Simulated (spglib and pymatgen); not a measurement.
```cif
data_Br24Rb8Sn4
_chemical_formula_sum 'Rb8 Sn4 Br24'
_space_group_name_H-M_alt 'Fm-3m'
_space_group_IT_number 225
_space_group_name_Hall '-F 4 2 3'
_cell_length_a 10.78221
_cell_length_b 10.78221
_cell_length_c 10.78221
_cell_angle_alpha 90.000
_cell_angle_beta 90.000
_cell_angle_gamma 90.000
loop_
_atom_site_label
_atom_site_type_symbol
_atom_site_symmetry_multiplicity
_atom_site_Wyckoff_symbol
_atom_site_fract_x
_atom_site_fract_y
_atom_site_fract_z
_atom_site_occupancy
Rb1 Rb 8 c 0.25000 0.25000 0.25000 1
Sn1 Sn 4 a 0.00000 0.00000 0.00000 1
Br1 Br 24 e 0.00000 0.00000 0.24322 1
```

Q: Do the factor-group analysis of the Γ-point phonons.

A: Point group m-3m, 9 atoms in the primitive cell, 27 modes. Γ = A1g + Eg + T1g + 2T2g + 4T1u + T2u. Acoustic: T1u. IR active: 3T1u. Raman active: A1g + Eg + 2T2g. Silent: T1g + T2u. (Labels as in phonopy's character tables, standard setting.)

Structure: Materials Project mp-569028, relaxed with DFT. By spglib and pymatgen, symprec 0.01 Å.
